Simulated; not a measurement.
**Quick settings and what they miss: Sn₂Pd₃Au (P1, 6 atoms in the cell)**

Self-consistent single point.

```
Sn2Pd3Au
1.0
    4.62607     0.00000     0.00000
   -2.31304     4.00629     0.00000
    0.00000     0.00000     5.79300
Sn Pd Au
2 3 1
Direct
  0.30541   0.64660   0.21761
  0.64790   0.32169   0.77164
  0.33961   0.65691   0.71895
  0.66901   0.32625   0.27122
  0.99745   0.02459   0.01297
  0.04063   0.02395   0.50762
```

Computed with PBEsol, default PAW files made with PBE (plane waves).

Base settings: basis.ecutwfc = 420 eV; kpoints.mp_grid.grid = 6 6 4; hamiltonian.xc = pbesol; hamiltonian.pseudopotentials = {kind: paw} (the program's default PAW files); scf.occupations.method = cold; scf.occupations.width = 0.05 eV.

Tight run (finer mesh or higher cutoff; not a proven limit): basis.ecutwfc: 420 eV → 590 eV; kpoints.mp_grid.grid: 6 6 4 → 9 9 6; scf.convergence.dr2_threshold: default (1e-07 eV) → 1e-09 eV. It gave Fermi level (on the code's own zero) 17.17 eV; pressure -5.24 GPa; largest force (vector length) 1.009 eV/Å.

Quick runs, as changes from the base:
- A: the base itself
- B: basis.ecutwfc: 420 eV → 335 eV; kpoints.mp_grid.grid: 6 6 4 → 2 2 2; kpoints.mp_grid.shift: default → 0.5 0.5 0.5
- C: basis.ecutwfc: 420 eV → 295 eV; kpoints.mp_grid.grid: 6 6 4 → 4 4 4
- D: basis.ecutwfc: 420 eV → 250 eV; kpoints.mp_grid.grid: 6 6 4 → 1 1 1; scf.occupations.method: cold → fermi_dirac; scf.occupations.width: 0.05 eV → 0.136 eV
- E: kpoints.mp_grid.grid: 6 6 4 → 4 4 4; scf.occupations.method: cold → methfessel_paxton; scf.occupations.width: 0.05 eV → 0.136 eV; scf.convergence.dr2_threshold: default (1e-07 eV) → 0.001 eV
- F: basis.ecutwfc: 420 eV → 250 eV; kpoints.mp_grid.grid: 6 6 4 → 3 3 3

Energies are extrapolated to zero smearing width, which holds to low order in the width alone.

The count of work is k-points × plane waves × bands × iterations; it is no time. 

Pressures in the table are the program's without its Pulay estimate, at a fixed set of plane waves; the tight run's value above holds the estimate.

The starting cell comes from a database of computed structures (which also holds hypothetical and non-ambient phases and stackings), without a prior relaxation at this level. Its atoms were displaced at random from the sites of space group no. 164. Spin polarisation is off. In the base run, with a pressure of about -5 GPa the cell is away from its equilibrium volume at this level. In the base run, forces exceed 1 eV/Å.

```tsv
run	energy less tight (meV/atom)	pressure less tight (GPa)	largest miss in a force vector (eV/Å)	count of work / tight
A	-5.9	-0.12	0.031	0.15
B	117.0	-0.93	0.376	0.0046
C	183.4	-14.66	0.063	0.042
D	2980.5	-50.11	1.937	0.0012
E	9.4	-0.02	0.080	0.040
F	1299.6	-81.27	0.370	0.012
```

Among the runs at the tight run's level, the energy misses run from 5.9 to 2980.5 meV/atom.

Keys are those of the program.
